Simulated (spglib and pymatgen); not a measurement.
## Ta₅N₆ in P6₃/mcm

Space group P6₃/mcm (No. 193); a = 5.1913 Å, b = 5.1913 Å, c = 10.4380 Å, α = 90.00°, β = 90.00°, γ = 120.00°

```json
[
 {"atom": "Ta", "site": "6g", "symmetry": "m2m", "x": "0.3238", "y": "0.3238", "z": "0.7500"},
 {"atom": "Ta", "site": "4d", "symmetry": "3.2", "x": "0.3333", "y": "0.6667", "z": "0.0000"},
 {"atom": "N", "site": "12k", "symmetry": "..m", "x": "0.3413", "y": "0.3413", "z": "0.1214"}
]
```

Problem. Do the factor-group analysis of the Γ-point phonons.

Solution. Point group 6/mmm, 22 atoms in the primitive cell, 66 modes. Γ = 3A1g + 3A2g + 2B1g + 3B2g + 5E1g + 6E2g + A1u + 4A2u + 4B1u + 2B2u + 6E1u + 5E2u. Acoustic: A2u + E1u. IR active: 3A2u + 5E1u. Raman active: 3A1g + 5E1g + 6E2g. Silent: 3A2g + 2B1g + 3B2g + A1u + 4B1u + 2B2u + 5E2u. (Labels as in phonopy's character tables, standard setting.)

Problem. Which tensor components does the point group allow?

Solution. 
| Item | Value |
|---|---|
| Point group | 6/mmm |
| Centre of inversion | yes |
| Chiral (Sohncke) group | no |
| Spontaneous polarisation | forbidden |
| Dielectric tensor | 2 independent; non-zero ε11, ε22, ε33 |
| Piezoelectric tensor | all zero |
| Elastic tensor | 5 independent; non-zero C11, C12, C13, C22, C23, C33, C44, C55, C66 |

(Cartesian frame: a along x, b in the xy plane; Voigt indices.)

Coordinates from mp-1642 of the Materials Project (computed, not measured). By spglib and pymatgen, symprec 0.01 Å.
